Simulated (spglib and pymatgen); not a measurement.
TiPd₂ structure problem

```
CELL_PARAMETERS angstrom
     -1.63740     1.63740     4.38823
      1.63740    -1.63740     4.38823
      1.63740     1.63740    -4.38823
ATOMIC_POSITIONS crystal
  Ti 0.00000 0.00000 0.00000
  Pd 0.65686 0.65686 0.00000
  Pd 0.34314 0.34314 0.00000
```

**Question.** Compute the reciprocal basis b1, b2, b3 (a_i·b_j = 2π δ_ij).

**Answer.** rows in 1/Å:
```
0.0000  1.9186  0.7159
1.9186  0.0000  0.7159
1.9186  1.9186  0.0000
```

Zone volume 5.271 Å⁻³.

**Question.** Reduce the Γ-centred 20×20×20 Monkhorst–Pack mesh by symmetry and time reversal: how many points are left?

**Answer.** 641 of 8000.

**Question.** Give a standard band path and its points in this reciprocal basis.

**Answer.** This is not unique; one that fits is the path of Hinuma et al. (seekpath, lattice type tI2): Γ–X, X–P, P–N, N–Γ, Γ–M, M–S, S_0–Γ, X–R, G–M.

```csv
point,k1,k2,k3
Γ,0.0000,0.0000,0.0000
X,0.0000,0.0000,0.5000
P,0.2500,0.2500,0.2500
N,0.0000,0.5000,0.0000
M,0.5000,0.5000,-0.5000
S,0.2848,0.7152,-0.2848
S_0,-0.2848,0.2848,0.2848
R,-0.0696,0.0696,0.5000
G,0.5000,0.5000,-0.0696
```

The structure is the DFT-relaxed one (GGA, GGA+U or r2SCAN) of Materials Project entry mp-1018121. Worked out with spglib and pymatgen to 0.01 Å.
